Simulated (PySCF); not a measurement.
Gas-phase reaction: 2 TeF₆ + H₂Te ⇌ 3 TeF₄ + H₂

Method: PySCF energies plus ideal-gas RRHO corrections (1 bar). † marks an energy on the PBE0/def2-TZVP geometry and frequencies; other levels use their own. MP2 freezes the core. All species are closed-shell singlets. B3LYP is the form with VWN-RPA correlation. Te: scalar-relativistic def2 core potential, no spin-orbit coupling. MP2 isn't extrapolated to the basis-set limit.

| level | ΔH°(298 K), kJ |
|---|---|
| B3LYP/def2-TZVP† | -247 |
| HF/def2-TZVP† | … |
| MP2/def2-SVP† | -110 |
| MP2/def2-TZVPP† | -141 |
| PBE/def2-SVP | -210 |
| PBE/def2-TZVP† | … |
| PBE0/def2-SVP† | -184 |
| PBE0/def2-TZVP | -173 |
| r2SCAN/def2-TZVP† | -168 |
| LDA/def2-TZVP† | … |
| ωB97M-V/def2-TZVP† | … |

Problem. Some entries are withheld; supply them.

Solution. 
- HF/def2-TZVP†, ΔH°(298 K), kJ: -83
- PBE/def2-TZVP†, ΔH°(298 K), kJ: -247
- LDA/def2-TZVP†, ΔH°(298 K), kJ: -186
- ωB97M-V/def2-TZVP†, ΔH°(298 K), kJ: -171
